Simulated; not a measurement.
HCl2Ge, charge +1, singlet, at a GFN2-xTB geometry (a state made from the parent by changing its charge); BHLYP/STO-3G run with an electronic-structure code.

The program was given this input:
Input for the program:
```yaml
crystal:
  periodic: [false, false, false]
  atoms:
    - {symbol: Cl, position_ang: [-0.52926853, -1.75353596, 0.00950128]}
    - {symbol: Ge, position_ang: [0.51023595, 0.00349385, 0.01673165]}
    - {symbol: Cl, position_ang: [-0.55166456, 1.74622465, -0.03833428]}
    - {symbol: H, position_ang: [2.04831220, 0.01248926, -0.04525172]}
basis:
  gaussian:
    orbitals: STO-3G
hamiltonian:
  xc: {name: BHLYP}
total_charge: 1
accuracy: high
```

It wrote (shortened):

```
Functional definition: BHLYP
603 factors; integrals over basis functions are off by at most 6.6e-9 eV
mean field evaluation 1: about -80648.9667 eV, gradient 2.6e1 eV
mean field evaluation 2: about -80650.4114 eV, gradient 2.3e1 eV
mean field evaluation 4: about -80652.7739 eV, gradient 1.3e-1 eV
mean field evaluation 8: about -80652.7828 eV, gradient 1.1e-3 eV
mean field evaluation 16: about -80652.7828 eV, gradient 7.1e-8 eV
mean field -80652.78284422 eV, -2963.9351011055 hartree, gradient 6.9e-8 eV, S^2 0.000000; 0 other end points of the search recorded, 0 dependent functions left out
reference -80652.78286376 eV, -2963.9351018234 hartree; 33, 33 occupied and 4, 4 virtual orbitals, 603 factors
Total energy: -80652.78286376 eV, -2963.9351018234 hartree
```
